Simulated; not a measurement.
Breaking a bond: H2Se, SMILES [SeH2], singlet. The Se1–H3 bond (Se1 also carries H; H3 carries nothing else) is pulled apart rigidly from the PBE0/def2-TZVP optimised geometry.

Methods: CASSCF(8,6)/cc-pVDZ; RCCSD = unnamed code with CCSD on RHF/cc-pVDZ, cores with 3d frozen.

The active space was taken from AVAS on the full valence shells. The lowest solution found at each distance is kept, so the active orbitals can change their character along the curve. Natural occupation numbers of the active orbitals and the T1 diagnostic of RCCSD:

```csv
R / Å,occupations,T1
1.18,2.00 2.00 1.99 1.97 0.03 0.01,0.007
1.27,2.00 2.00 1.98 1.97 0.03 0.02,0.007
1.31,2.00 2.00 1.98 1.97 0.03 0.02,0.007
1.40,2.00 2.00 1.98 1.97 0.03 0.02,0.008
1.42,2.00 2.00 1.98 1.97 0.03 0.02,0.008
1.47,2.00 2.00 1.97 1.97 0.04 0.03,0.008
1.52,2.00 2.00 1.97 1.97 0.04 0.03,0.008
1.58,2.00 2.00 1.97 1.96 0.04 0.03,0.008
1.61,2.00 2.00 1.97 1.96 0.05 0.03,0.009
1.70,2.00 2.00 1.97 1.95 0.06 0.03,0.009
1.86,2.00 2.00 1.97 1.92 0.09 0.03,0.011
1.95,2.00 2.00 1.97 1.90 0.11 0.03,0.012
2.18,2.00 2.00 1.97 1.82 0.18 0.03,—
2.45,2.00 2.00 1.97 1.70 0.31 0.03,—
2.68,2.00 2.00 1.97 1.57 0.43 0.03,—
2.88,2.00 2.00 1.97 1.46 0.54 0.03,—
3.27,2.00 2.00 1.97 1.28 0.72 0.03,—
3.63,2.00 2.00 1.97 1.17 0.83 0.03,—
3.93,2.00 2.00 1.97 1.11 0.89 0.03,—
4.44,2.00 2.00 1.97 1.05 0.95 0.03,—
5.13,2.00 2.00 1.97 1.02 0.98 0.03,—
```

A dash means that the run gave no value there, or that the column was ended at a point which the program doubted or which failed a test of continuity chosen for this set; such a test can also cut sound points.
